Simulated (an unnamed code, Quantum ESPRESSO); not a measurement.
**CdS1-xSex: band gap against composition**

How far does the gap depart from the straight line between the end members?

Calculated with the unnamed code, PBEsol, PAW files of the set soft_1, cutoff 600 eV, Fermi–Dirac smearing 0.02 eV, k-mesh 4×4×4, no spin polarisation, no spin-orbit coupling.

Each composition is one ordered cell of the wurtzite structure with 8 sites to fill (x is the share of Se on the S sites), chosen so that its near-neighbour pairs are as close to random as the cell allows, with cell and atoms relaxed. The cell at x = 0.125: a = 8.2917 Å, b = 8.2917 Å, c = 6.7480 Å, α = 90.00°, β = 90.00°, γ = 120.00°.

```csv
atom,x,y,z
Cd,0.1621,0.3379,0.9972
Cd,0.3333,0.1667,0.5170
Cd,0.1621,0.8242,0.9972
Cd,0.3340,0.6670,0.4980
Cd,0.6758,0.3379,0.9972
Cd,0.8330,0.1660,0.4980
Cd,0.6667,0.8333,0.9967
Cd,0.8330,0.6670,0.4980
Se,0.3333,0.1667,0.1271
S,0.1648,0.3352,0.6232
S,0.3352,0.6676,0.1232
S,0.1648,0.8297,0.6232
S,0.8324,0.1648,0.1232
S,0.6703,0.3352,0.6232
S,0.8324,0.6676,0.1232
S,0.6667,0.8333,0.6215
```

| x | formula | space group | gap (eV) |
| --- | --- | --- | --- |
| 0 | CdS | P6_3mc | 1.091 |
| 0.125 | Cd8SeS7 | P3m1 | 0.993 |
| 0.25 | Cd4SeS3 | Pm | 0.852 |
| 0.5 | Cd2SeS | Cm | 0.736 |
| 0.625 | Cd8Se5S3 | Cm | 0.664 |
| 0.75 | Cd4Se3S | Pm | 0.607 |
| 0.875 | Cd8Se7S | P3m1 | 0.584 |
| 1 | CdSe | P6_3mc | 0.538 |

**Question.** Fit the trend and give the value at x = 0.375, a row left out above.

The law is y = (1 − x) y0 + x y1 − b x(1 − x). With w = x(1 − x) and δ the distance of each inner row from the straight line, b = −Σδw/Σw².

```csv
x,w,δ
0.125,0.1094,−0.029
0.25,0.1875,−0.101
0.5,0.2500,−0.079
0.625,0.2344,−0.081
0.75,0.1875,−0.069
0.875,0.1094,−0.023
```

Σδw = −0.07626 and Σw² = 0.2117, so b = 0.360 eV. At x = 0.375 the law gives 0.799 eV. The run itself gives 0.791 eV, so the estimate misses by 0.008 eV; the fitted rows themselves lie up to 0.033 eV off the law.

One small ordered cell stands for each composition, so a random alloy may differ, and zone-edge valleys can fold onto Γ in it. Semilocal functionals give gaps that are too small, and the error differs from valley to valley, so the order of close valleys can be wrong too.

The same fit over all rows at other levels or in other programs gives b = 0.371 eV with PBEsol (Quantum ESPRESSO, GBRV).

Wall times in the study that this comes from, which may hold more runs than are used here (PBEsol, 16 atoms, k-mesh 4×4×4), on shared hosts:

| program | run | formula | cutoff | hardware | runs | wall time |
| --- | --- | --- | --- | --- | --- | --- |
| unnamed code | cell relaxation and bands | CdS; Cd4SeS3 | 600 eV | 4 threads of Arm Neoverse V2 | 2 | 2.2 to 6.7 min each |
| unnamed code | cell relaxation and bands | various | 600 eV | 4 threads of Arm Neoverse V1 | 7 | 4.6 to 11 min each |

[Logs are printed without paths, hosts, clocks, repeated set-up lines and the standing remarks that a program may print on its own settings, such as how far it seeks lower states.]

[This study's Quantum ESPRESSO runs used version 7.5.]
